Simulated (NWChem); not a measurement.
C$_{3}$H$_{4}$ClF; SMILES C/C=C(\F)Cl

Computed with NWChem. Pople sets run with spherical d functions. B3LYP is NWChem's, with the RPA form of VWN correlation. Each level has its own optimisation; frequencies are unscaled. Brackets give each atom's bonded neighbours.

| level | r C–C [C(CCH)–C(CHHH)] (Å) | r C–C [C(CCH)–C(CClF)] (Å) | r C–H [C(CCH)–H(C)] (Å) | r C–F (Å) | highest harmonic frequency (cm⁻¹) | lowest (cm⁻¹) | zero-point energy (kcal/mol) | dipole (D) |
|---|---|---|---|---|---|---|---|---|
| Hartree-Fock/STO-3G | 1.520 | 1.316 | 1.082 | 1.347 | 3759 | 149 | 46.9 | 2.39 |
| B3LYP/3-21G | 1.509 | 1.319 | 1.081 | 1.356 | 3243 | 164 | 40.2 | 2.36 |
| B3LYP/6-31G* | 1.502 | [?] | 1.085 | 1.338 | 3224 | [?] | 40.0 | [?] |

Question: What belongs in the gaps?

Answer: 
- B3LYP/6-31G*, r C–C [C(CCH)–C(CClF)] (Å): 1.329
- B3LYP/6-31G*, lowest (cm⁻¹): 145
- B3LYP/6-31G*, dipole (D): 1.77
